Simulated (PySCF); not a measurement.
Gas-phase reaction: SnCl₄ + H₂ ⇌ SnH₂ + 2 Cl₂

Method: PySCF energies (xtb for GFN2) plus ideal-gas RRHO corrections (1 bar). † marks an energy on the PBE0/def2-TZVP geometry and frequencies; other levels use their own. CCSD(T) freezes the core. All species are closed-shell singlets. Sn: scalar-relativistic def2 core potential, no spin-orbit coupling. SnH₂: computed as isolated molecules; such fragments, hydroxides, amides, oligomers or adducts are transient or little studied in the gas. CCSD(T) isn't extrapolated to the basis-set limit; its ΔH°(298 K) is 745.0 kJ in def2-SVP and 730.2 kJ in def2-TZVPP. The harmonic model lacks anharmonicity and excited electronic states, which grow with temperature; levels with a mode under 35 cm⁻¹ are left out. Soft modes under 120 cm⁻¹ make the harmonic entropy rough for SnCl₄.

```csv
level,"ΔE electronic, kJ","ΔH°(298 K), kJ","ΔS°(298 K), J/K","ΔG°(600 K), kJ"
BLYP/def2-TZVP†,658,649,177,545
CCSD(T)/def2-TZVPP†,740,730,177,627
GFN2-xTB,438,429,163,334
HF/def2-TZVP†,754,745,177,642
PBE/def2-SVP,718,707,175,605
PBE/def2-TZVP†,691,682,177,578
PBE0/def2-TZVP,723,714,177,610
r2SCAN/def2-TZVP†,758,748,177,645
ωB97X-V/def2-TZVP†,749,739,177,636
```
ΔH° is lowest at GFN2-xTB and highest at r2SCAN/def2-TZVP†. No reference value is set beside these.
